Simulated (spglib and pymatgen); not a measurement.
Space group R-3, hexagonal axes (No. 148); a = b = 5.406 Å, c = 16.305 Å, α = β = 90.00°, γ = 120.00°

```tsv
atom	site	symmetry	x	y	z
Zn	6c	3.	0.0000	0.0000	0.3406
Ag	6c	3.	0.0000	0.0000	0.1431
F	18f	1	0.0445	0.3231	0.2634
```

Task: Describe the stacking of atomic layers parallel to (001) and the surface mesh of an ideal cut.

Result: Surface mesh 5.406 Å × 5.406 Å, angle 120.0°, area 25.31 Å². The stacking repeats (up to a lateral shift) every 5.435 Å. Layers (atoms within 0.1 Å grouped), per mesh:

```csv
layer,height (Å),atoms,formal charge,gap to next (Å)
1,0.00,F3,-3,1.02
2,1.02,Zn,+2,0.24
3,1.26,Zn,+2,1.02
4,2.28,F3,-3,1.19
5,3.47,Ag,+1,0.77
6,4.24,Ag,+1,1.19
```

With formal charges Zn +2, Ag +1, F -1: the layers are charged, but a repeat unit that starts at layer 3 has no dipole, Tasker type II (non-polar for that cut).

Structure: Materials Project mp-998537, relaxed with DFT. By spglib and pymatgen, symprec 0.01 Å.
